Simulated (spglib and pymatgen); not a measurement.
Ca$_{2}$Os$_{2}$O$_{7}$ structure problem

```yaml
crystal:
  lattice:
    - [-3.60544, 5.08441, 3.71619]
    - [3.60544, -5.08441, 3.71619]
    - [3.60544, 5.08441, -3.71619]
  atoms:
    - { symbol: Ca, position: [0.50000, 0.00000, 0.50000] }
    - { symbol: Ca, position: [0.00000, 0.00000, 0.00000] }
    - { symbol: Ca, position: [0.00000, 0.50000, 0.00000] }
    - { symbol: Ca, position: [0.00000, 0.00000, 0.50000] }
    - { symbol: Os, position: [0.50000, 0.00000, 0.00000] }
    - { symbol: Os, position: [0.50000, 0.50000, 0.50000] }
    - { symbol: Os, position: [0.00000, 0.50000, 0.50000] }
    - { symbol: Os, position: [0.50000, 0.50000, 0.00000] }
    - { symbol: O, position: [0.18404, 0.76841, 0.82067] }
    - { symbol: O, position: [0.81596, 0.23159, 0.17933] }
    - { symbol: O, position: [0.44774, 0.36337, 0.67933] }
    - { symbol: O, position: [0.55226, 0.63663, 0.32067] }
    - { symbol: O, position: [0.81596, 0.63663, 0.58437] }
    - { symbol: O, position: [0.18404, 0.36337, 0.41563] }
    - { symbol: O, position: [0.55226, 0.23159, 0.91563] }
    - { symbol: O, position: [0.44774, 0.76841, 0.08437] }
    - { symbol: O, position: [0.59972, 0.84972, 0.75000] }
    - { symbol: O, position: [0.40028, 0.15028, 0.25000] }
    - { symbol: O, position: [0.17359, 0.26935, 0.90424] }
    - { symbol: O, position: [0.82641, 0.73065, 0.09576] }
    - { symbol: O, position: [0.86511, 0.26935, 0.59576] }
    - { symbol: O, position: [0.13489, 0.73065, 0.40424] }
```

Compute the reciprocal basis b1, b2, b3 (a_i·b_j = 2π δ_ij).

rows in 1/Å:
```
0.0000  0.6179  0.8454
0.8713  0.0000  0.8454
0.8713  0.6179  0.0000
```

Zone volume 0.9103 Å⁻³.

How many irreducible k-points remain of a Γ-centred 9×9×9 mesh, with time reversal?

125 of 729.

Which high-symmetry points and path would a band plot use?

One answer among several that fit: the path of Hinuma et al. (seekpath, lattice type oI3): Γ–X, X–F_0, Σ_0–Γ, Γ–Λ_0, G_0–X, Γ–R, R–W, W–S, S–Γ, Γ–T, T–W.

| point | k1 | k2 | k3 |
|---|---|---|---|
| Γ | 0.0000 | 0.0000 | 0.0000 |
| X | 0.5000 | -0.5000 | 0.5000 |
| F_0 | 0.3757 | -0.3757 | 0.6243 |
| Σ_0 | -0.3757 | 0.3757 | 0.3757 |
| Λ_0 | 0.3836 | 0.3836 | -0.3836 |
| G_0 | 0.6164 | -0.3836 | 0.3836 |
| R | 0.0000 | 0.5000 | 0.0000 |
| W | 0.2500 | 0.2500 | 0.2500 |
| S | 0.5000 | 0.0000 | 0.0000 |
| T | 0.0000 | 0.0000 | 0.5000 |

Structure: Materials Project mp-2923, relaxed with DFT. Worked out with spglib and pymatgen to 0.01 Å.
